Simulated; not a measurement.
Defect: interstitial Li in BaWO4 (I4_1/a), charge state +1. Level of theory: PBE, PAW (plane waves to 420 eV).

The input:

Input for a build of the program from before 0.2:
```yaml
crystal:
  lattice:
    - [11.37795894, 0.0, 0.0]
    - [0.0, 11.37795894, 0.0]
    - [0.0, 0.0, 12.86635166]
  atoms:
    - { symbol: Ba, position: [0.2518287, -0.0000334, 0.2508235] }
    - { symbol: Ba, position: [0.2506152, 0.500006, 0.2504156] }
    - { symbol: Ba, position: [0.7478711, -0.0004716, 0.2508093] }
    - { symbol: Ba, position: [0.7488437, 0.4994476, 0.2501698] }
    - { symbol: Ba, position: [0.2509447, 0.2501571, 0.0016201] }
    - { symbol: Ba, position: [0.251739, 0.7487644, 0.0012339] }
    - { symbol: Ba, position: [0.7484902, 0.2506201, 0.0010717] }
    - { symbol: Ba, position: [0.7488531, 0.7492284, 0.0011489] }
    - { symbol: W, position: [-0.0007168, 0.2481653, 0.248173] }
    - { symbol: W, position: [0.0001653, 0.7511689, 0.2481656] }
    - { symbol: W, position: [0.4996094, 0.2497996, 0.249894] }
    - { symbol: W, position: [0.4998964, 0.7495771, 0.2500083] }
    - { symbol: W, position: [-0.002191, -0.0008678, 0.0086978] }
    - { symbol: W, position: [-0.0001024, 0.4997635, 0.0026964] }
    - { symbol: W, position: [0.5002596, -0.0001751, -0.0017897] }
    - { symbol: W, position: [0.4998694, 0.4998838, 0.0002191] }
    - { symbol: O, position: [0.3183283, 0.3632327, 0.4204901] }
    - { symbol: O, position: [0.3158099, 0.8656576, 0.42286] }
    - { symbol: O, position: [0.8162647, 0.3637633, 0.4210978] }
    - { symbol: O, position: [0.8168525, 0.8660307, 0.421625] }
    - { symbol: O, position: [0.3840965, 0.3162882, 0.1711854] }
    - { symbol: O, position: [0.3848168, 0.8167343, 0.171392] }
    - { symbol: O, position: [0.8845472, 0.316744, 0.1703043] }
    - { symbol: O, position: [0.8879326, 0.8206365, 0.1672458] }
    - { symbol: O, position: [0.1830794, 0.1325508, 0.4219638] }
    - { symbol: O, position: [0.1830529, 0.6349087, 0.4217169] }
    - { symbol: O, position: [0.683281, 0.1336183, 0.4225281] }
    - { symbol: O, position: [0.6812072, 0.6356554, 0.4207578] }
    - { symbol: O, position: [0.1114747, 0.1785233, 0.1672627] }
    - { symbol: O, position: [0.1148863, 0.6826055, 0.1703003] }
    - { symbol: O, position: [0.6146789, 0.1831714, 0.1708944] }
    - { symbol: O, position: [0.6148462, 0.6829047, 0.1707518] }
    - { symbol: O, position: [0.4336064, 0.1347874, 0.3295737] }
    - { symbol: O, position: [0.4326324, 0.634945, 0.3288061] }
    - { symbol: O, position: [0.932359, 0.1344415, 0.3283208] }
    - { symbol: O, position: [0.9311236, 0.6369347, 0.3265701] }
    - { symbol: O, position: [0.1149352, 0.4322435, 0.0809149] }
    - { symbol: O, position: [0.1167125, 0.93164, 0.0815124] }
    - { symbol: O, position: [0.6154376, 0.4332867, 0.078595] }
    - { symbol: O, position: [0.6151128, 0.9324793, 0.0768286] }
    - { symbol: O, position: [0.0684131, 0.3622808, 0.3266066] }
    - { symbol: O, position: [0.0671525, 0.8649516, 0.3282153] }
    - { symbol: O, position: [0.566682, 0.3649264, 0.3282228] }
    - { symbol: O, position: [0.5665083, 0.8643056, 0.3295676] }
    - { symbol: O, position: [0.3856756, 0.0672442, 0.0771296] }
    - { symbol: O, position: [0.3844445, 0.5660914, 0.0790331] }
    - { symbol: O, position: [0.883324, 0.0672417, 0.0814631] }
    - { symbol: O, position: [0.8842961, 0.5673302, 0.0801971] }
    - { symbol: Ba, position: [-0.0010334, 0.2715061, 0.7462938] }
    - { symbol: Ba, position: [0.0011498, 0.7284053, 0.7464314] }
    - { symbol: Ba, position: [0.500851, 0.2487318, 0.7495335] }
    - { symbol: Ba, position: [0.4985939, 0.7510194, 0.7495443] }
    - { symbol: Ba, position: [-0.0001886, -0.0004753, 0.4983902] }
    - { symbol: Ba, position: [-0.0005366, 0.4994455, 0.4938556] }
    - { symbol: Ba, position: [0.4995631, -0.0004935, 0.4991871] }
    - { symbol: Ba, position: [0.4996271, 0.4996186, 0.4987745] }
    - { symbol: W, position: [0.2549788, 0.0031493, 0.7549755] }
    - { symbol: W, position: [0.2537772, 0.4977263, 0.7499396] }
    - { symbol: W, position: [0.75245, -0.0011721, 0.7461906] }
    - { symbol: W, position: [0.7455067, 0.5016392, 0.7496849] }
    - { symbol: W, position: [0.250373, 0.2487322, 0.4991064] }
    - { symbol: W, position: [0.2491781, 0.7499909, 0.5009786] }
    - { symbol: W, position: [0.7501187, 0.249049, 0.5007549] }
    - { symbol: W, position: [0.7494051, 0.7501979, 0.4991134] }
    - { symbol: O, position: [0.0663937, 0.1088353, 0.9166514] }
    - { symbol: O, position: [0.0665331, 0.6143157, 0.9229845] }
    - { symbol: O, position: [0.5690086, 0.1132175, 0.9183604] }
    - { symbol: O, position: [0.5656562, 0.6151049, 0.9207912] }
    - { symbol: O, position: [0.12371, 0.0626553, 0.6860394] }
    - { symbol: O, position: [0.1352496, 0.5561141, 0.6695682] }
    - { symbol: O, position: [0.6395953, 0.0667484, 0.6681308] }
    - { symbol: O, position: [0.6291669, 0.5673165, 0.6721499] }
    - { symbol: O, position: [0.4336857, 0.3850176, 0.9206482] }
    - { symbol: O, position: [0.431567, 0.8860334, 0.9188637] }
    - { symbol: O, position: [0.9338295, 0.3852497, 0.9225377] }
    - { symbol: O, position: [0.9420775, 0.8942466, 0.916742] }
    - { symbol: O, position: [0.3695295, 0.4317673, 0.6719275] }
    - { symbol: O, position: [0.3598673, 0.933069, 0.6687066] }
    - { symbol: O, position: [0.8633736, 0.4425377, 0.6690094] }
    - { symbol: O, position: [0.8748278, 0.9238096, 0.6806309] }
    - { symbol: O, position: [0.1882022, 0.383427, 0.8306049] }
    - { symbol: O, position: [0.1771122, 0.8924127, 0.830501] }
    - { symbol: O, position: [0.6852608, 0.3814933, 0.8265776] }
    - { symbol: O, position: [0.6831059, 0.8851982, 0.8293541] }
    - { symbol: O, position: [0.3616482, 0.1806412, 0.5814261] }
    - { symbol: O, position: [0.3637074, 0.6825349, 0.5799271] }
    - { symbol: O, position: [0.865636, 0.1837557, 0.5807153] }
    - { symbol: O, position: [0.8650516, 0.6831911, 0.5769837] }
    - { symbol: O, position: [0.3169392, 0.1139143, 0.8299785] }
    - { symbol: O, position: [0.3143926, 0.6180933, 0.8263287] }
    - { symbol: O, position: [0.8320948, 0.1162719, 0.8260879] }
    - { symbol: O, position: [0.8116691, 0.615952, 0.8299739] }
    - { symbol: O, position: [0.1342636, 0.3153361, 0.5766639] }
    - { symbol: O, position: [0.1336377, 0.8153786, 0.5808369] }
    - { symbol: O, position: [0.6355305, 0.3167383, 0.5795041] }
    - { symbol: O, position: [0.6378433, 0.8183591, 0.5810828] }
    - { symbol: Li, position: [-0.0032334, 0.0034865, 0.7865885] }
  symmetry: { detect: false }
basis:
  ecutwfc: 420
  ecutrho_ratio: 4
  xc_grid: 2
kpoints:
  mp_grid: { grid: [1, 1, 1] }
hamiltonian:
  xc: pbe
  dispersion: none
  pseudopotentials: { kind: paw }
total_charge: 1
scf:
  occupations: { method: fermi_dirac, width: 0.01 }
  n_bands: 412
  lower_state_search: "off"
relax:
  f_tol: 0.025
  max_steps: 70
  adjacent_minimum: "off"
  escape_saddle: false
output:
  forces: true
```

What the program printed (shortened: later set-up and iteration lines, positions, band rows cut):

```
Relaxation: its limit of steps is 70 (relax.max_steps)
WARN dft: RAYON_NUM_THREADS=4 ignored (pool sized by the plan → 4); use --threads N
Pseudopotentials: kind: paw
Pseudopotential: Ba, paw, valence charge 10
Pseudopotential: W, paw, valence charge 14
Pseudopotential: O, paw, valence charge 6
Pseudopotential: Li, paw, valence charge 3
Functional definition: PBE
Crystal: 97 atoms, lattice volume = 1665.652 Å³
Basis set: ecut = 420 eV, 32523 PW (Γ), exchange–correlation on 160×160×180 points (8 copies of the dense FFT grid, shifted against one another)
Bands: 412, of which v1, the nominal top of the filled ones, is band 385 counted from 1 (384 counted from 0)
Symmetry: 1 space group operations
k-points: 1
Initial density: superposition of atomic densities (neutral atoms scaled as one to the charged cell's electrons …
Initial wavefunctions: pseudopotential atomic-orbital guess
Eigensolver: davidson (1 slots, one band per worker (no LLC map))
Functional: x = pbe(κ = 0.804, μ = 0.2195149727645171), c = pbe(β = 0.06672455060314922)
SCF iter   1: F=—  HF=-297978.121124 eV  |F-HF|=—  |Δ(HF+E_count)|=         —  Δρ=2.49e-3  dr2=1.01e-1  ethr=1.77e-3  ⟨swp⟩=6.0  Hψ=1796  notcnv=0
all-band conjugate gradients solve this SCF's bands
preconditioner: auto → Resta (q_TF=auto, 2.399 Å⁻¹)
SCF iter   2: F=—  HF=-297978.107352 eV  |F-HF|=—  |Δ(HF+E_count)|=   1.38e-2  Δρ=9.69e-4  dr2=2.08e-2  ethr=1.31e-5  ⟨swp⟩=3.0  Hψ=911  notcnv=0  defer=21
SCF iter   3: F=—  HF=-297978.108848 eV  |F-HF|=—  |Δ(HF+E_count)|=   1.50e-3  Δρ=5.51e-4  dr2=8.04e-3  ethr=2.70e-6  ⟨swp⟩=4.0  Hψ=594  notcnv=0  defer=21
SCF iter   4: F=—  HF=-297978.109022 eV  |F-HF|=—  |Δ(HF+E_count)|=   1.74e-4  Δρ=1.76e-4  dr2=1.04e-3  ethr=1.04e-6  ⟨swp⟩=2.0  Hψ=606  notcnv=0  defer=21
SCF iter   5: F=—  HF=-297978.108961 eV  |F-HF|=—  |Δ(HF+E_count)|=   6.07e-5  Δρ=8.92e-5  dr2=1.65e-4  ethr=1.36e-7  ⟨swp⟩=2.0  Hψ=776  notcnv=0  defer=21
SCF iter   6: F=—  HF=-297978.108989 eV  |F-HF|=—  |Δ(HF+E_count)|=   2.76e-5  Δρ=8.65e-5  dr2=1.41e-4  ethr=2.14e-8  ⟨swp⟩=2.0  Hψ=759  notcnv=0  defer=21
SCF iter   7: F=—  HF=-297978.108976 eV  |F-HF|=—  |Δ(HF+E_count)|=   1.27e-5  Δρ=2.99e-5  dr2=1.79e-5  ethr=1.83e-8  ⟨swp⟩=2.0  Hψ=677  notcnv=0  defer=21
SCF iter   8: F=-297978.108975 eV  HF=-297978.108977 eV  |F-HF|=1.96e-6  |Δ(HF+E_count)|=   6.95e-7  Δρ=1.25e-5  dr2=2.87e-6  ethr=2.03e-9  ⟨swp⟩=4.0  Hψ=1476  notcnv=0
SCF 1 converged in 8 iterations: F = -297978.108975 eV  dr2 = 2.87e-6
relax step   1: F+E_penalty+E_count = -297978.10897497 eV  Δ(F+E_penalty+E_count) = +0.000e0 eV  max|allowed force component| = 3.290e0 eV/Å  Δτ_max = 0.0000 Å  (8 SCF iters, dr2 threshold 1.56e-5 eV, accepted)
density extrapolation: transplant  |δρ|_rms = 4.509e-2 e/Å³  SAD shift = 1.289e-1 e/Å³
SCF 2 converged in 7 iterations: F = -297979.388374 eV  dr2 = 6.80e-5
relax step   2: F+E_penalty+E_count = -297979.38837356 eV  Δ(F+E_penalty+E_count) = -1.279e0 eV  max|allowed force component| = 1.700e0 eV/Å  Δτ_max = 0.1921 Å  (7 SCF iters, dr2 threshold 1.00e-4 eV, accepted)
density extrapolation: transplant  |δρ|_rms = 4.535e-2 e/Å³  SAD shift = 9.318e-2 e/Å³
SCF 3 converged in 7 iterations: F = -297979.662571 eV  dr2 = 1.17e-5
relax step   3: F+E_penalty+E_count = -297979.66257137 eV  Δ(F+E_penalty+E_count) = -2.742e-1 eV  max|allowed force component| = 4.816e-1 eV/Å  Δτ_max = 0.2000 Å  (7 SCF iters, dr2 threshold 1.00e-4 eV, accepted)
density extrapolation: transplant  |δρ|_rms = 4.536e-2 e/Å³  SAD shift = 6.025e-2 e/Å³
SCF 4 converged in 7 iterations: F = -297979.726261 eV  dr2 = 3.50e-6
relax step   4: F+E_penalty+E_count = -297979.72626055 eV  Δ(F+E_penalty+E_count) = -6.369e-2 eV  max|allowed force component| = 1.881e-1 eV/Å  Δτ_max = 0.1414 Å  (7 SCF iters, dr2 threshold 1.86e-5 eV, accepted)
density extrapolation: transplant  |δρ|_rms = 4.535e-2 e/Å³  SAD shift = 2.881e-2 e/Å³
SCF 5 converged in 7 iterations: F = -297979.738969 eV  dr2 = 7.32e-7
relax step   5: F+E_penalty+E_count = -297979.73896895 eV  Δ(F+E_penalty+E_count) = -1.271e-2 eV  max|allowed force component| = 4.677e-2 eV/Å  Δτ_max = 0.0679 Å  (7 SCF iters, dr2 threshold 2.84e-6 eV, accepted)
density extrapolation: transplant  |δρ|_rms = 4.535e-2 e/Å³  SAD shift = 1.263e-2 e/Å³
SCF 6 converged in 8 iterations: F = -297979.740353 eV  dr2 = 6.15e-8
relax step   6: F+E_penalty+E_count = -297979.74035321 eV  Δ(F+E_penalty+E_count) = -1.384e-3 eV  max|allowed force component| = 2.651e-2 eV/Å  Δτ_max = 0.0289 Å  (8 SCF iters, accepted)
density extrapolation: transplant  |δρ|_rms = 4.535e-2 e/Å³  SAD shift = 1.307e-2 e/Å³
SCF 7 converged in 8 iterations: F = -297979.740809 eV  dr2 = 3.82e-8
relax step   7: F+E_penalty+E_count = -297979.74080873 eV  Δ(F+E_penalty+E_count) = -4.555e-4 eV  max|allowed force component| = 3.498e-2 eV/Å  Δτ_max = 0.0408 Å  (8 SCF iters, accepted)
density extrapolation: transplant  |δρ|_rms = 4.535e-2 e/Å³  SAD shift = 4.922e-3 e/Å³
SCF 8 converged in 7 iterations: F = -297979.741128 eV  dr2 = 2.37e-8
relax step   8: F+E_penalty+E_count = -297979.74112766 eV  Δ(F+E_penalty+E_count) = -3.189e-4 eV  max|allowed force component| = 1.015e-2 eV/Å  Δτ_max = 0.0069 Å  (7 SCF iters, accepted)
SCF converged after 7 iterations
Free energy (F): -297979.741128 eV
Harris-Foulkes:  -297979.741128 eV  (|F-HF|=2.10e-8)
Internal energy: -297979.741128 eV  (E = F + TS)
E sigma→0 (E₀):  -297979.741128 eV
Fermi energy:    7.913973 eV
--- Per-component energies (eV) ---
  E_band       = -6116.459116
  E_kinetic    = 21020.142701
  E_local      = -54530.877959  (includes V_loc(G=0)·N_el)
  E_nonlocal   = 3935.099400
  E_hartree    = 20138.943556
  E_xc         = -11662.634517
  E_vxc        = -11979.683388  (∫ρ·V_xc dr)
  E_paw        = -230727.723467  (= ΣΔE_a)
  E_vpaw       = -4839.182152  (= ΣTr[D̂ρ^β])
  E_aug_tail   = 0.155128  (compensation charges beyond the density's cutoff)
  E_ewald      = -46152.845971
  E_smearing   = -0.000000  (= −TS)
  E_closure    = -0.000000  (closes the sum)
  E_deformation_potential = 15.309637  (in the stress; not in F)
  Σ components = -297979.741128   (vs F -297979.741128, Δ=0.00e0)
  [band-id]    e_kinetic+e_local+e_nonlocal+2·e_hartree+e_vxc+e_vpaw+e_augmentation_tail = -6116.459158   (vs E_band -6116.459116, Δ=-4.25e-5)
--- Forces (eV/Å), atoms counted from 1 ---
  atom   1  Ba    -0.00136108     0.00022717    -0.00317963
  atom   2  Ba    -0.00005487    -0.00007989     0.00104050
  atom   3  Ba     0.00227479    -0.00040126    -0.00134655
  atom   4  Ba     0.00008956    -0.00044475     0.00212334
  atom   5  Ba    -0.00144948    -0.00136928     0.00566567
  atom   6  Ba    -0.00149708     0.00252791     0.00626710
  atom   7  Ba     0.00142472    -0.00205401     0.00768647
  atom   8  Ba     0.00039884     0.00103869     0.01015482
  atom   9  W     -0.00011061    -0.00122191     0.00235646
  atom  10  W      0.00091708    -0.00086577     0.00241305
  atom  11  W     -0.00198942    -0.00230699     0.00298687
  atom  12  W     -0.00131721     0.00299308     0.00305120
  atom  13  W      0.00122871     0.00028828     0.00337593
  atom  14  W     -0.00033662     0.00080486     0.00974774
  atom  15  W     -0.00053820    -0.00025686     0.00862982
  atom  16  W     -0.00042960    -0.00271868     0.00806837
  atom  17  O     -0.00036233    -0.00013304     0.00143363
  atom  18  O     -0.00141463    -0.00272381     0.00355774
  atom  19  O     -0.00065153    -0.00179333     0.00351943
  atom  20  O     -0.00167192    -0.00287218     0.00399444
  atom  21  O     -0.00020495     0.00002611    -0.00120776
  atom  22  O     -0.00023192    -0.00027131    -0.00185693
  atom  23  O     -0.00163210     0.00225784    -0.00307430
  atom  24  O     -0.00201886    -0.00084070    -0.00224871
  atom  25  O      0.00047103     0.00079113     0.00086447
  atom  26  O      0.00025552     0.00072097     0.00159967
  atom  27  O      0.00189277     0.00404958     0.00499958
  atom  28  O      0.00046726     0.00105764     0.00266446
  atom  29  O      0.00097304     0.00067353    -0.00088069
  atom  30  O     -0.00008624    -0.00201901    -0.00161433
  atom  31  O      0.00135895    -0.00048161    -0.00357961
  atom  32  O      0.00257340    -0.00120522    -0.00402093
  atom  33  O      0.00046066     0.00073382     0.00001731
  atom  34  O     -0.00065053    -0.00121331     0.00138051
  atom  35  O      0.00003028    -0.00028174     0.00156289
  atom  36  O      0.00060564     0.00087373    -0.00051121
  atom  37  O     -0.00311265     0.00181236    -0.00309225
  atom  38  O      0.00107376    -0.00073067    -0.00324956
  atom  39  O     -0.00274160     0.00180146    -0.00450710
  atom  40  O     -0.00312159     0.00236435    -0.00489520
  atom  41  O      0.00041238     0.00049642     0.00024812
  atom  42  O      0.00012581     0.00008957     0.00202461
  atom  43  O     -0.00003249     0.00097684     0.00110311
  atom  44  O     -0.00079363     0.00029975     0.00037078
  atom  45  O      0.00392304    -0.00069756    -0.00295935
  atom  46  O      0.00223811    -0.00089815    -0.00317156
  atom  47  O     -0.00209836     0.00180288    -0.00352647
  atom  48  O      0.00421195    -0.00139141    -0.00482862
  atom  49  Ba     0.00217263    -0.00368194    -0.00392072
  atom  50  Ba     0.00036334     0.00273932    -0.00246078
  atom  51  Ba    -0.00251995    -0.00160118    -0.00375373
  atom  52  Ba    -0.00235653     0.00215959    -0.00368190
  atom  53  Ba     0.00195945     0.00057519    -0.00664313
  atom  54  Ba     0.00127401    -0.00042975    -0.00363883
  atom  55  Ba    -0.00037098     0.00071864    -0.00337898
  atom  56  Ba    -0.00064488    -0.00045297    -0.00589403
  atom  57  W      0.00541786     0.00157853    -0.00043514
  atom  58  W      0.00117461     0.00016992    -0.00303498
  atom  59  W     -0.00200996     0.00065946    -0.00377186
  atom  60  W     -0.00074061    -0.00093642    -0.00366594
  atom  61  W     -0.00113831    -0.00295200    -0.00403379
  atom  62  W      0.00157822     0.00256804    -0.00600453
  atom  63  W      0.00000508    -0.00437378    -0.00972983
  atom  64  W     -0.00135858     0.00446557    -0.00904510
  atom  65  O     -0.00211830     0.00438013    -0.00163049
  atom  66  O     -0.00017005     0.00160622    -0.00181618
  atom  67  O      0.00193930     0.00230610    -0.00277869
  atom  68  O      0.00201783     0.00240482    -0.00361804
  atom  69  O     -0.00581075     0.00422499    -0.00196491
  atom  70  O      0.00050179    -0.00101228     0.00069706
  atom  71  O     -0.00018492     0.00120310     0.00223932
  atom  72  O      0.00175540    -0.00070237     0.00308860
  atom  73  O      0.00107098    -0.00009426    -0.00155151
  atom  74  O      0.00012954    -0.00200956    -0.00209502
  atom  75  O     -0.00151662    -0.00253469    -0.00239729
  atom  76  O      0.00002137    -0.00613297    -0.00160208
  atom  77  O     -0.00162406     0.00083089     0.00320863
  atom  78  O      0.00213658    -0.00270191    -0.00037773
  atom  79  O     -0.00211301     0.00159936     0.00178441
  atom  80  O      0.00217589    -0.00254734     0.00241392
  atom  81  O     -0.00048303    -0.00031448    -0.00094258
  atom  82  O     -0.00426146    -0.00568285     0.00307535
  atom  83  O      0.00059458    -0.00067669    -0.00008745
  atom  84  O      0.00094539    -0.00093915     0.00083111
  atom  85  O      0.00241672    -0.00078341     0.00285334
  atom  86  O      0.00055076    -0.00129035     0.00259921
  atom  87  O      0.00004073    -0.00022872     0.00351568
  atom  88  O      0.00291029    -0.00191095     0.00447572
  atom  89  O     -0.00000498     0.00190697     0.00235123
  atom  90  O      0.00100097     0.00072482     0.00048655
  atom  91  O     -0.00010594     0.00473986     0.00206280
  atom  92  O      0.00050377     0.00152847    -0.00052051
  atom  93  O     -0.00238868     0.00241198     0.00271715
  atom  94  O     -0.00198109    -0.00082736     0.00269523
  atom  95  O     -0.00098114     0.00077675     0.00295326
  atom  96  O     -0.00078205    -0.00027912     0.00291229
  atom  97  Li     0.00348665    -0.00059461    -0.00161497
  max |Σ_I F_I| component: 2.75e-5 eV/Å
--- Band table ---
  band table: none
--- Relaxed structure (8 steps of the walk, 8 accepted, 0 SCFs on fresh bases) ---
  F+E_penalty+E_count = -297979.74112766 eV   max|allowed force component| = 1.015e-2 eV/Å
```
